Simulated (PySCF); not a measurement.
Gas-phase reaction: 2 Sb(CH₃)₃ + 3 H₂ = 2 Sb + 6 CH₄

Energies from PySCF (xtb for GFN2), thermal terms from the rigid-rotor harmonic-oscillator model, ideal gas at 1 bar. † marks an energy on the PBE0/def2-TZVP geometry and frequencies; other levels use their own. Open shells (unrestricted): Sb (multiplicity 4); the rest are closed-shell singlets. GFN2 has no spin-polarisation term. Sb: scalar-relativistic def2 core potential, no spin-orbit coupling. The harmonic model lacks anharmonicity and excited electronic states, which grow with temperature; levels with a mode under 35 cm⁻¹ are left out. Soft modes under 120 cm⁻¹ make the harmonic entropy rough for Sb(CH₃)₃.

ΔH° and ΔS° at 298 K: BLYP/def2-TZVP† 6 kJ, 371 J/K; GFN2-xTB -27 kJ, 356 J/K; PBE/def2-TZVP† 55 kJ, 371 J/K.

Task: With the heat capacities included, give log10 K (1 bar) at 800, 1200, 1400, 1800, 2000 K from BLYP/def2-TZVP†, GFN2-xTB, PBE/def2-TZVP†.

Result: 
| T (K) | BLYP/def2-TZVP† | GFN2-xTB | PBE/def2-TZVP† |
|---|---|---|---|
| 800 | 17.4 | 18.7 | 14.2 |
| 1200 | 16.3 | 16.9 | 14.1 |
| 1400 | 15.8 | 16.2 | 14.0 |
| 1800 | 15.1 | 15.1 | 13.7 |
| 2000 | 14.8 | 14.7 | 13.5 |
